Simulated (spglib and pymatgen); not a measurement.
ErTiGe: one structure

Input:

```xyz
6
Lattice="4.0102 0.0000 0.0000 0.0000 4.0102 0.0000 0.0000 0.0000 7.6270" Properties=species:S:1:pos:R:3 pbc="T T T"
Er     0.0000     2.0051     2.6589
Er     2.0051     0.0000     4.9681
Ti     2.0051     2.0051     0.0000
Ti     0.0000     0.0000     0.0000
Ge     2.0051     0.0000     1.8775
Ge     0.0000     2.0051     5.7495
```

**Question.** What is the symmetry of this crystal? Give space group, standard cell and sites.

**Answer.** Tetragonal, point group 4/mmm, Pearson symbol tP6; the primitive cell holds 6 atoms. Sites, in one of the equivalent choices of origin:

Space group P4/nmm, origin choice 1 (No. 129); a = b = 4.010 Å, c = 7.627 Å, α = β = γ = 90.00°

```tsv
atom	site	symmetry	x	y	z
Er	2c	4mm	0.0000	0.5000	0.3486
Ti	2a	-4m2	0.0000	0.0000	0.0000
Ge	2c	4mm	0.5000	0.0000	0.2462
```

Coordinates from mp-4743 of the Materials Project (computed, not measured). Worked out with spglib and pymatgen to 0.01 Å.
